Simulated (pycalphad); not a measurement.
Source of the numbers: pycalphad with the COST 507 light-alloy database (1999); pressure 1 atm. The data set is of 1999 and partly superseded. Amounts are mole fractions of atoms. Kinetics are ignored, which matters at the lower temperatures.

**Question.** Give the equilibrium state of Zr-32.68V (wt.%) at 700 K.

**Answer.** 
```
T = 700.00 K, P = 101325 Pa, N = 1 mol of atoms
G = -30911 J/mol, H = 10240 J/mol, S = 58.79 J/(mol K)  (SER reference)
chemical potentials (J/mol): Zr -32794, V -28744
phase             fraction      x(Zr)       x(V)
V2ZR                0.6955     0.3333     0.6667
HCP_A3              0.3045     0.9955     0.0045
```

**Question.** Give the equilibrium state of Zr-32.68V (wt.%) at 1350 K.

**Answer.** V2ZR, fraction 0.627, with 52.8 V wt.%; BCC_A2, fraction 0.373, with 7.4 V wt.%.

Database names, with the compositions (at.%) that they take in these runs: V2ZR: V 67 Zr 33. BCC_A2 is bcc; HCP_A3 is hcp.
